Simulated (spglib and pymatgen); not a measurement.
Sn7Ir5 in I4mm

Space group I4mm (No. 107); a = 8.5898 Å, b = 8.5898 Å, c = 6.5147 Å, α = 90.00°, β = 90.00°, γ = 90.00°

| atom | site | symmetry | x | y | z |
|---|---|---|---|---|---|
| Sn | 8c | ..m | 0.2852 | 0.2852 | 0.0090 |
| Sn | 4b | 2mm. | 0.0000 | 0.5000 | 0.4170 |
| Sn | 2a | 4mm | 0.0000 | 0.0000 | 0.9026 |
| Ir | 8d | .m. | 0.0000 | 0.2448 | 0.1776 |
| Ir | 2a | 4mm | 0.0000 | 0.0000 | 0.5029 |

All Sn atoms are moved by 0.15 Å along [110], the rest is kept.

Task: What space group results, and how do the sites split?

Result: Monoclinic, point group m (order 2, from 8), Pearson symbol mS24. Sites in one of the equivalent settings:

Space group Cm (No. 8); a = 6.515 Å, b = 12.148 Å, c = 6.892 Å, α = γ = 90.00°, β = 118.20°

```
atom  site  symmetry       x       y       z
----  ----  --------  ------  ------  ------
Sn      2a         m  0.2181  0.5000  0.4543
Sn      4b         1  0.0033  0.2852  0.0247
Sn      2a         m  0.2885  0.0000  0.5951
Sn      4b         1  0.3454  0.2500  0.5247
Sn      2a         m  0.1097  0.0000  0.0247
Ir      4b         1  0.2000  0.3776  0.7552
Ir      4b         1  0.4448  0.3776  0.2448
Ir      2a         m  0.4971  0.0000  0.0000
```

The structure is the DFT-relaxed one (GGA, GGA+U or r2SCAN) of Materials Project entry mp-20466. (spglib and pymatgen; tolerance 0.01 Å.)
